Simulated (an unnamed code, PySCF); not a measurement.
Dimer: CH5NSe (SMILES C[Se]N) (first 8 atoms) with CH4 (SMILES C); geometry from B3LYP-D3(BJ)/def2-TZVP, rigid monomers moved along the line of their centres of mass till N3···H13 is 3.21 Å.
(charge 0, multiplicity 1):
```xyz
13

C     -1.5147    -0.5755    -0.8686
Se    -1.0160    -0.3729     1.0252
N      0.7173    -1.0390     1.0469
H     -1.4872    -1.6245    -1.1563
H     -2.5343    -0.2007    -0.9625
H     -0.8530     0.0149    -1.4988
H      0.7408    -2.0110     0.7644
H      1.3270    -0.4958     0.4482
C      0.1496     0.0106     4.9986
H     -0.1087     1.0442     4.7704
H      0.7030    -0.0265     5.9367
H     -0.7637    -0.5760     5.0927
H      0.7581    -0.3959     4.1923
```

Counterpoise-corrected where a basis set is named; no monomer relaxation.

Cores are frozen in the correlated methods. Filled d and f shells under p-block atoms count as core.

Run with the unnamed code (Gaussian basis) for Hartree–Fock, density functionals and correlated methods; PySCF for the dispersion terms. Each number belongs to the level named beside it.

PBE/def2-TZVPPD gives -1.8 kJ/mol for the interaction energy.

Question: Where do these levels fall relative to PBE: PBE-D3(BJ)/def2-TZVPPD, r2SCAN/def2-TZVPPD, PBE0/def2-TZVPPD, wB97M-V/def2-TZVPPD, MP2/aug-cc-pVDZ, CCSD(T)/aug-cc-pVDZ.

Answer: PBE-D3(BJ)/def2-TZVPPD -2.8; r2SCAN/def2-TZVPPD -0.3; PBE0/def2-TZVPPD 0.3; wB97M-V/def2-TZVPPD -1.6; MP2/aug-cc-pVDZ -1.6; CCSD(T)/aug-cc-pVDZ -1.5 kJ/mol. 1 of 6 lie above PBE; the widest gap is to PBE-D3(BJ)/def2-TZVPPD.

The unnamed code is an electronic-structure program.
